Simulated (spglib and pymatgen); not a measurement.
**K₂TlRhF₆ in Fm-3m**

Space group Fm-3m (No. 225); a = b = c = 9.184 Å, α = β = γ = 90.00°

```tsv
atom	site	symmetry	x	y	z
K	8c	-43m	0.2500	0.2500	0.2500
Tl	4b	m-3m	0.5000	0.5000	0.5000
Rh	4a	m-3m	0.0000	0.0000	0.0000
F	24e	4m.m	0.0000	0.0000	0.2198
```

Decompose the zone-centre vibrations into irreducible representations and say which are IR or Raman active.

Point group m-3m, 10 atoms in the primitive cell, 30 modes. Γ = A1g + Eg + T1g + 2T2g + 5T1u + T2u. Acoustic: T1u. IR active: 4T1u. Raman active: A1g + Eg + 2T2g. Silent: T1g + T2u. (Labels as in phonopy's character tables, standard setting.)

Structure: Materials Project mp-1111368, relaxed with DFT. Worked out with spglib and pymatgen to 0.01 Å.
